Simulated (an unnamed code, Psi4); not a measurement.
Gas-phase reaction in SMILES: CC(C)(C)[SiH3] [tert-butylsilane] + 4 [H][H] (H2) → 4 C (CH4) + [SiH4] (SiH4)

Wanted: energy of full hydrogenation (enthalpy at 298 K), in kcal/mol. Set-up: no spin-orbit coupling; valence correlation only; six Cartesian d functions in 6-31G* and its kin unless marked 5d; 6-311+G** with 5d, 6d on Na to Ar in the unnamed code; non-relativistic; no dispersion term unless named. CBS marks a two-point X^-3 extrapolation of the correlation energy; Hartree-Fock from the larger set. First-principles rows: single points at B3LYP-D3(BJ) geometries (unnamed code), with unscaled harmonic terms from B3LYP/6-31G* (unnamed code) at its own minima.

Coupled cluster (unnamed code) is a level with limits of its own, used here on species with T1 under 0.025 (0.045 for open shells) and stable references: CCSD(T)/CBS(cc-pV(T+d)Z,cc-pV(Q+d)Z).

Value to compare with, CCSD(T)/CBS(cc-pV(T+d)Z,cc-pV(Q+d)Z) (unnamed code): -43.7 kcal/mol.

```tsv
level	program	energy of full hydrogenation (enthalpy at 298 K) (kcal/mol)	difference
PBE/6-31G*	unnamed code	-47.5	-3.8
B3LYP/STO-3G	unnamed code	-45.8	-2.1
B3LYP/6-31G*	unnamed code	-55.7	-12.0
B3LYP/def2-SVP	unnamed code	-55.4	-11.7
wB97X-D/6-311+G**	Psi4	-47.9	-4.2
MP2/STO-3G	unnamed code	-35.5	8.2
MP2/6-311+G**	unnamed code	-38.1	5.6
B3LYP/def2-TZVPD	unnamed code	-56.2	-12.5
```

2 of the 7 habitual levels lie above CCSD(T)/CBS(cc-pV(T+d)Z,cc-pV(Q+d)Z) (unnamed code); their mean absolute difference is 6.8 kcal/mol, the median 5.6.

The levels are drawn from those run, B3LYP/6-31G* more often than the rest, none by its result; left out are runs that failed, that the program found above a lower state of the same kind, or whose <S^2> lies over 0.5 above the pure value.
